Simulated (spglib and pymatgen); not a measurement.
Ca(FeP)2 in I4/mmm

Space group I4/mmm (No. 139); a = b = 3.7963 Å, c = 9.9780 Å, α = β = γ = 90.00°

```csv
atom,site,symmetry,x,y,z
Ca,2a,4/mmm,0.0000,0.0000,0.0000
Fe,4d,-4m2,0.0000,0.5000,0.2500
P,4e,4mm,0.0000,0.0000,0.3564
```

All P atoms are moved by 0.15 Å along [010], the rest is kept.

Problem. Which space group has the crystal after this change?

Solution. Orthorhombic, point group mm2 (order 4, from 16), Pearson symbol oI10. Geometry alone; nothing is said of energy. Sites in one of the equivalent settings:

Space group Imm2 (No. 44); a = 3.7963 Å, b = 9.9780 Å, c = 3.7962 Å, α = β = γ = 90.00°

| atom | site | symmetry | x | y | z |
|---|---|---|---|---|---|
| Ca | 2a | mm2 | 0.0000 | 0.0000 | 0.0000 |
| Fe | 4d | m.. | 0.0000 | 0.2500 | 0.5000 |
| P | 4d | m.. | 0.0000 | 0.3564 | 0.0395 |

Structure: Materials Project mp-5597, relaxed with DFT. By spglib and pymatgen, symprec 0.01 Å.
